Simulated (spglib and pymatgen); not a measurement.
## Rb2LiCeBr6: one structure

A powder of Rb2LiCeBr6 is cubic.

Simulated powder pattern, Cu Kα, λ = 1.54184 Å (kinematic, ideal powder, no thermal factors, no anomalous dispersion; the 18 strongest lines at most, above 1 %, up to 2θ = 90°):

```csv
2θ (°),I/Imax (%)
13.59,19
15.70,16
22.27,17
26.18,19
27.37,83
31.70,100
34.64,13
35.56,7.7
39.09,7.9
41.57,5.7
45.45,72
53.87,35
56.47,25
63.28,6.5
66.23,11
73.07,14
75.30,31
84.00,24
```

**Question.** Assign Miller indices and find the cell.

**Answer.** With 1/d² = (h² + k² + l²)/a², the values of sin²θ stand in the ratios 3 : 4 : 8 : 11 : 12 : 16 : 19 : 20 : 24 : 27 : 32 : 44 : 48 : 59 : 64 : 76 : 80 : 96. Centring F, a = b = c = 11.289 Å, α = β = γ = 90.00°. Lines: 13.59° (111), 15.70° (200), 22.27° (220), 26.18° (311), 27.37° (222), 31.70° (400), 34.64° (331), 35.56° (420), 39.09° (422), 41.57° (333)+(511), 45.45° (440), 53.87° (622), 56.47° (444), 63.28° (731)+(553), 66.23° (800), 73.07° (662), 75.30° (840), 84.00° (844). The structure behind the pattern has space group Fm-3m (No. 225); the lines alone need not fix it.

Coordinates from mp-1110712 of the Materials Project (computed, not measured). Worked out with spglib and pymatgen to 0.01 Å.
